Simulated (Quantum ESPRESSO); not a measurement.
Field gradients of Cs2RbYBr6 from the PAW reconstruction of the field gradient on a scalar-relativistic PBE ground state (a modified build of Quantum ESPRESSO, JTH datasets). The input of pw.x:

```
&CONTROL
  calculation = 'scf'
  prefix = 'x'
  pseudo_dir = './pseudo'
  outdir = './out'
  tprnfor = .true.
/
&SYSTEM
  ibrav = 0
  nat = 10
  ntyp = 4
  ecutwfc = 40
  ecutrho = 160
  occupations = 'fixed'
  nbnd = 44
/
&ELECTRONS
  conv_thr = 1e-11
/
ATOMIC_SPECIES
Cs 132.905 Cs.GGA_PBE-JTH.UPF
Rb 85.468 Rb.GGA_PBE-JTH.UPF
Y 88.906 Y.GGA_PBE-JTH.UPF
Br 79.904 Br.GGA_PBE-JTH.UPF
CELL_PARAMETERS angstrom
    0.000000000000     6.086125000000     6.086125000000
    6.086125000000     0.000000000000     6.086125000000
    6.086125000000     6.086125000000     0.000000000000
ATOMIC_POSITIONS crystal
Cs     0.750000000000     0.750000000000     0.750000000000
Cs     0.250000000000     0.250000000000     0.250000000000
Rb     0.500000000000     0.500000000000     0.500000000000
Y      0.000000000000     0.000000000000     0.000000000000
Br     0.769940000000     0.230060000000     0.230060000000
Br     0.230060000000     0.769940000000     0.769940000000
Br     0.230060000000     0.769940000000     0.230060000000
Br     0.769940000000     0.230060000000     0.769940000000
Br     0.230060000000     0.230060000000     0.769940000000
Br     0.769940000000     0.769940000000     0.230060000000
K_POINTS automatic
3 3 3 0 0 0
```
The geometry is a computed Materials Project entry, not a measured one. It is Cs2RbYBr6 in Fm-3m; whether this form has been observed was not checked. Stability against distortions was not tested. The run has no spin polarisation.

Vzz is the sum of three terms, each taken along its main axis: the smooth valence density, the ions (nucleus and frozen core) with the augmentation charges of all other spheres, and the all-electron minus smooth density in the atom's own sphere. The split hangs on the datasets.  Cores are frozen. Against all-electron runs on small test molecules, this scheme's |Vzz| missed by −5 % on Br.

```json
[
 {"site": "Br (atoms 5, 6, 7, 8, 9, 10)", "smooth valence density": "-0.203", "ions and other spheres": "0.223", "own sphere": "[?]", "Vzz (a.u.)": "[?]"}
]
```

Fill in the missing entries.


- Br (atoms 5, 6, 7, 8, 9, 10), own sphere: 0.779
- Br (atoms 5, 6, 7, 8, 9, 10), Vzz (a.u.): 0.799
